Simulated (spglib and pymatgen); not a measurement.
## Ba$_{2}$Ca$_{2}$Cu$_{3}$HgO$_{8}$ in P4/mmm

Space group P4/mmm (No. 123); a = 3.8927 Å, b = 3.8927 Å, c = 16.2484 Å, α = 90.00°, β = 90.00°, γ = 90.00°

```tsv
atom	site	symmetry	x	y	z
Ba	2h	4mm	0.5000	0.5000	0.1839
Ca	2h	4mm	0.5000	0.5000	0.4009
Cu	2g	4mm	0.0000	0.0000	0.3081
Cu	1b	4/mmm	0.0000	0.0000	0.5000
Hg	1a	4/mmm	0.0000	0.0000	0.0000
O	2e	mmm.	0.0000	0.5000	0.5000
O	2g	4mm	0.0000	0.0000	0.1237
O	4i	2mm.	0.0000	0.5000	0.3037
```

Do the factor-group analysis of the Γ-point phonons.

Point group 4/mmm, 16 atoms in the primitive cell, 48 modes. Γ = 5A1g + B1g + 6Eg + 8A2u + 2B2u + 10Eu. Acoustic: A2u + Eu. IR active: 7A2u + 9Eu. Raman active: 5A1g + B1g + 6Eg. Silent: 2B2u. (Labels as in phonopy's character tables, standard setting.)

Coordinates from mp-22601 of the Materials Project (computed, not measured). Worked out with spglib and pymatgen to 0.01 Å.
